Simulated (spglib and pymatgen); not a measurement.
```cif
data_Nb16Pd2Sb8Si4
_chemical_formula_sum 'Nb16 Si4 Sb8 Pd2'
_space_group_name_H-M_alt 'I-42m'
_space_group_IT_number 121
_space_group_name_Hall 'I -4 2'
_cell_length_a 10.53694
_cell_length_b 10.53694
_cell_length_c 5.01122
_cell_angle_alpha 90.000
_cell_angle_beta 90.000
_cell_angle_gamma 90.000
loop_
_atom_site_label
_atom_site_type_symbol
_atom_site_symmetry_multiplicity
_atom_site_Wyckoff_symbol
_atom_site_fract_x
_atom_site_fract_y
_atom_site_fract_z
_atom_site_occupancy
Nb1 Nb 16 j 0.20640 0.41908 0.24456 1
Si1 Si 4 c 0.00000 0.50000 0.00000 1
Sb1 Sb 8 i 0.15194 0.15194 0.22421 1
Pd1 Pd 2 b 0.00000 0.00000 0.50000 1
```

### Question
How many optical modes are there at Γ, of which symmetry, and which show in IR and Raman spectra?

### Answer
Point group -42m, 15 atoms in the primitive cell, 45 modes. Γ = 5A1 + 5A2 + 4B1 + 7B2 + 12E. Acoustic: B2 + E. IR active: 6B2 + 11E. Raman active: 5A1 + 4B1 + 6B2 + 11E. Silent: 5A2. (Labels as in phonopy's character tables, standard setting.)

Coordinates from mp-1220464 of the Materials Project (computed, not measured). Worked out with spglib and pymatgen to 0.01 Å.
